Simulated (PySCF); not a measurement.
pentachlorodisilane (Cl₅HSi₂), SMILES Cl[Si](Cl)(Cl)[SiH](Cl)Cl. Atoms are numbered in the order given.

```xyz
8

Cl     2.1581    -0.0546    -1.6836
Si     1.2784     0.7224     0.0000
Cl     2.1581    -0.0546     1.6836
Si    -0.9154     0.0072     0.0000
Cl    -0.9546    -2.0336     0.0000
Cl    -1.8724     0.7064     1.6670
Cl    -1.8724     0.7064    -1.6670
H      1.4330     2.1940     0.0000
```
Charge 0, spin multiplicity 1.

Coordinates come from a ωB97X-D3(BJ)/def2-SVP optimisation. The values are those of a single conformer.

The numbers are results of HF/def2-TZVP run with PySCF, not measurements.

Symmetry labels are those of the subgroup Cs that the program uses (full group Cs).

Q: List the valence orbital energies around the gap with their symmetry. (An estimate is asked for; the answer gives what the named calculation found.)

A: 
| orbital | symmetry | energy (eV) |
|---|---|---|
| HOMO−7 | A' | -13.86 |
| HOMO−6 | A" | -13.51 |
| HOMO−5 | A' | -13.25 |
| HOMO−4 | A" | -13.19 |
| HOMO−3 | A' | -13.16 |
| HOMO−2 | A" | -12.92 |
| HOMO−1 | A" | -12.80 |
| HOMO | A' | -11.47 |
| LUMO | A' | 2.33 |
| LUMO+1 | A" | 2.46 |
| LUMO+2 | A' | 3.39 |
| LUMO+3 | A' | 4.09 |
